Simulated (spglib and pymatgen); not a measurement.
**SrO₁₀ structure problem**

The cell below is in an arbitrary setting: basis, origin, orientation and order of atoms are not standard.

```
CELL_PARAMETERS angstrom
     -3.88061    -2.57664    11.33641
      1.73205     5.46044    -1.18455
     -3.73218     6.85676    -2.73766
ATOMIC_POSITIONS crystal
  O  0.83448 0.94343 0.11252
  O  0.33448 0.32219 0.11252
  O  0.33448 0.50377 0.58235
  O  0.63856 0.74751 0.11252
  O  0.33448 0.62501 0.93094
  O  0.79357 0.43269 0.02173
  O  0.83448 0.00377 0.93094
  O  0.67947 0.31859 0.02173
  O  0.83448 0.82219 0.58235
  O  0.63856 0.62627 0.58235
  O  0.63856 0.92909 0.46111
  O  0.13856 0.24751 0.46111
  O  0.33448 0.44343 0.46111
  O  0.29357 0.93269 0.02173
  O  0.63856 0.80785 0.93094
  O  0.13856 0.12627 0.11252
  O  0.13856 0.42909 0.93094
  O  0.17947 0.81859 0.02173
  O  0.83448 0.12501 0.46111
  O  0.13856 0.30785 0.58235
  Sr 0.73652 0.37564 0.52173
  Sr 0.23652 0.87564 0.52173
```

Find the space group, the conventional cell and the occupied Wyckoff positions.

Tetragonal, point group 4/mmm, Pearson symbol tP22; the primitive cell holds 22 atoms. Sites, in one of the equivalent choices of origin:

Space group P4/mcc (No. 124); a = b = 5.8498 Å, c = 10.7700 Å, α = β = γ = 90.00°

| atom | site | symmetry | x | y | z |
|---|---|---|---|---|---|
| Sr | 2b | 4/m.. | 0.0000 | 0.0000 | 0.0000 |
| O | 4h | 4.. | 0.5000 | 0.5000 | 0.0570 |
| O | 16n | 1 | 0.0606 | 0.4092 | 0.0980 |

Structure: Materials Project mp-1179236, relaxed with DFT. Analysis: spglib and pymatgen, 0.01 Å.
